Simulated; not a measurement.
System: interstitial Li in Cs2SnF6 (P-3m1) (charge state +1). Level of theory: PBE, PAW (plane waves to 420 eV).

72-site cell at the relaxed PBE lattice, the Γ point alone, smearing 0.01 eV, spin-restricted, no finite-size correction. Static, classical nuclei. Spin-orbit coupling is left out. The charge state is imposed; whether it is stable for some Fermi level was not computed. Sites that were not tried may lie lower.

Image 2 of the converged band (a concerted move, in which Li travels most), 0.19 eV above the start, with the true forces in eV/Å:

```xyz
73
Lattice="12.913 0.000 0.000 -6.457 11.183 0.000 0.000 0.000 10.406" Properties=species:S:1:pos:R:3:forces:R:3 pbc="T T T"
Cs     3.257     1.848     3.937   -0.0212    0.0108    0.0471
Cs     3.374     1.777     8.275   -0.0493    0.0276   -0.0012
Cs     0.001     7.447     3.672    0.0019   -0.0047    0.0004
Cs    -0.018     7.474     8.837    0.0059   -0.0105    0.0028
Cs     9.692     1.865     3.673    0.0057    0.0023   -0.0010
Cs     9.657     1.869     8.837    0.0124   -0.0005    0.0025
Cs     6.448     7.458     3.664   -0.0007    0.0003   -0.0024
Cs     6.442     7.468     8.861   -0.0048   -0.0010   -0.0002
Cs    -0.187     3.835     1.728    0.0403   -0.0231   -0.0372
Cs    -0.029     3.742     6.839   -0.0073    0.0043    0.0030
Cs    -3.235     9.243     1.636   -0.0138   -0.0175    0.0058
Cs    -3.227     9.220     6.735   -0.0037   -0.0061    0.0057
Cs     6.521     3.771     1.636    0.0073    0.0215    0.0070
Cs     6.540     3.777     6.738    0.0039    0.0048    0.0066
Cs     3.191     9.339     1.565    0.0110   -0.0060   -0.0104
Cs     3.236     9.314     6.774    0.0011    0.0000    0.0039
Sn     0.101     0.076     0.050   -0.0034    0.0116   -0.0099
Sn    -0.016    -0.012     5.207   -0.0011    0.0017    0.0009
Sn    -3.257     5.607    -0.025   -0.0113    0.0045   -0.0091
Sn    -3.221     5.586     5.234   -0.0073    0.0032    0.0159
Sn     6.334     0.070    -0.089   -0.0232    0.0132    0.0070
Sn     6.521    -0.038     5.111   -0.0025    0.0012    0.0067
Sn     3.213     5.463     0.053   -0.0047   -0.0014   -0.0107
Sn     3.228     5.610     5.210    0.0024    0.0025   -0.0035
F      4.697     1.019     0.798   -0.0662    0.0367   -0.0162
F      5.054     0.811     6.199    0.0055   -0.0027    0.0039
F      1.729     6.278     1.111    0.0072    0.0045    0.0088
F      1.788     6.417     6.346   -0.0053   -0.0012    0.0000
F     11.572     0.956     1.113    0.0017   -0.0118    0.0044
F     11.482     0.838     6.344   -0.0027    0.0021    0.0002
F      8.201     6.452     1.075    0.0057   -0.0039    0.0015
F      8.244     6.423     6.343    0.0023   -0.0016   -0.0098
F     -1.776     4.751     4.124    0.0044   -0.0037   -0.0088
F     -1.794     4.758     9.303    0.0036    0.0000   -0.0032
F     -5.019    10.337     4.105    0.0011    0.0031    0.0004
F     -4.861    10.426     9.427    0.0002   -0.0056   -0.0075
F      4.675     4.761     4.109   -0.0027   -0.0003   -0.0003
F      4.681     4.579     9.435    0.0047    0.0064   -0.0065
F      1.509    10.309     4.003   -0.0045    0.0030   -0.0017
F      1.410    10.363     9.364   -0.0100    0.0061    0.0048
F      3.216     3.768     1.260   -0.0010   -0.0211   -0.0181
F      3.241     3.921     6.311    0.0017    0.0008   -0.0092
F     -0.210     9.661     1.109   -0.0351    0.0277    0.0053
F      0.050     9.491     6.240   -0.0025    0.0021    0.0004
F      9.645     3.950     1.111    0.0011   -0.0020   -0.0007
F      9.695     3.914     6.343   -0.0041    0.0021   -0.0063
F      6.489     9.607     1.164    0.0059    0.0172    0.0032
F      6.454     9.512     6.333   -0.0003   -0.0039    0.0010
F     -0.001     1.663     4.107    0.0060   -0.0057    0.0036
F      0.334     1.772     9.431   -0.0761   -0.0152   -0.0628
F     -3.221     7.255     4.122    0.0004    0.0020   -0.0023
F     -3.247     7.269     9.260    0.0043    0.0007    0.0046
F      6.499     1.635     4.007   -0.0088    0.0070    0.0016
F      6.430     1.674     9.133   -0.0135    0.0063    0.0055
F      3.220     7.277     4.100   -0.0030    0.0072   -0.0019
F      3.173     7.077     9.282    0.0104    0.0122    0.0093
F      1.576     0.917     1.253    0.0153    0.0134   -0.0194
F      1.457     0.821     6.304   -0.0020   -0.0037   -0.0094
F     -1.823     6.452     1.102    0.0014   -0.0018    0.0014
F     -1.770     6.420     6.340   -0.0033    0.0037   -0.0043
F      7.674     0.949     1.098   -0.0415    0.0151    0.0076
F      7.948     0.806     6.235   -0.0046   -0.0012   -0.0003
F      4.608     6.349     1.169   -0.0141   -0.0159   -0.0032
F      4.675     6.428     6.331    0.0032    0.0036    0.0033
F      1.781     4.759     4.113    0.0091   -0.0014    0.0033
F      1.862     4.411     9.435   -0.0283    0.0722   -0.0657
F     -1.398    10.324     4.014   -0.0097    0.0047    0.0008
F     -1.469    10.361     9.144   -0.0120    0.0097    0.0039
F      8.245     4.750     4.124   -0.0005   -0.0001   -0.0023
F      8.219     4.763     9.269    0.0030   -0.0015    0.0034
F      4.988    10.344     4.102   -0.0067   -0.0020   -0.0032
F      5.135    10.489     9.283   -0.0058   -0.0140    0.0084
Li     2.871     2.071     0.750    0.3284   -0.1883    0.1434
```
